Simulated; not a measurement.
Gas-phase reaction in SMILES: CCC[C@H](C)O -> [CH2]CC[C@H](C)O + H atom (the C-H bond at the site shown breaks; other sites are not compared here)
Geometries: B3LYP-D3(BJ)/def2-TZVP minima from the program, one conformer each, not searched for the lowest. Frequencies are from the program.

Property: bond dissociation energy (enthalpy at 298 K, with B3LYP-D3(BJ) rigid-rotor harmonic-oscillator terms), in eV. Correlated levels leave the core frozen unless marked. UHF or UKS for open shells. Spin-orbit coupling is left out. No relativistic terms. CBS marks a two-point X^-3 extrapolation of the correlation energy; Hartree-Fock from the larger set. The bracket is a focal-point correction in the basis named.

| level | program | bond dissociation energy (eV) | minus last row |
|---|---|---|---|
| HF/STO-3G | unnamed code | 4.51 | 0.09 |
| HF/cc-pVTZ | unnamed code | 3.26 | -1.16 |
| PBE/def2-TZVPD | unnamed code | 4.20 | -0.22 |
| HSE06-D3(BJ)/def2-TZVPD | unnamed code + dftd3 | 4.22 | -0.20 |
| B2GP-PLYP/def2-TZVPD | unnamed code | 4.28 | -0.14 |
| MP2/6-31G* | unnamed code | 4.06 | -0.36 |
| MP2/cc-pVTZ | unnamed code | 4.34 | -0.08 |
| CCSD/cc-pVTZ | unnamed code | 4.32 | -0.10 |
| CCSD(T) with core electrons/cc-pwCVTZ | unnamed code | 4.36 | -0.06 |
| RI-MP2/CBS(cc-pVTZ,cc-pVQZ)+[CCSD(T)-MP2]/cc-pVTZ | unnamed code | 4.42 | 0.00 |
